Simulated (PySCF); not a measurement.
Gas-phase reaction: ethylsilane + 2 vinylsilane = 2 (CH₃)₃Si + SiH₂

Energies from PySCF (xtb for GFN2), thermal terms from the rigid-rotor harmonic-oscillator model, ideal gas at 1 bar. † marks an energy on the PBE0/def2-TZVP geometry and frequencies; other levels use their own. 6-31G* has spherical d functions here. Open shells (unrestricted): (CH₃)₃Si (multiplicity 2); the rest are closed-shell singlets. GFN2 has no spin-polarisation term. (CH₃)₃Si: computed as isolated molecules; such fragments, hydroxides, amides, oligomers or adducts are transient or little studied in the gas.

| level | ΔH°(298 K), kJ |
|---|---|
| GFN2-xTB | [?] |
| HF/6-31G* | 135 |
| PBE/def2-TZVP† | [?] |
| PBE0/def2-QZVP† | 131 |
| r2SCAN/def2-TZVP† | [?] |
| LDA/def2-TZVP† | [?] |
| ωB97M-V/def2-TZVP† | 171 |
| ωB97X-V/def2-TZVP† | 178 |

Task: Complete the blanks.

Result: 
- GFN2-xTB, ΔH°(298 K), kJ: 393
- PBE/def2-TZVP†, ΔH°(298 K), kJ: 140
- r2SCAN/def2-TZVP†, ΔH°(298 K), kJ: 139
- LDA/def2-TZVP†, ΔH°(298 K), kJ: 147
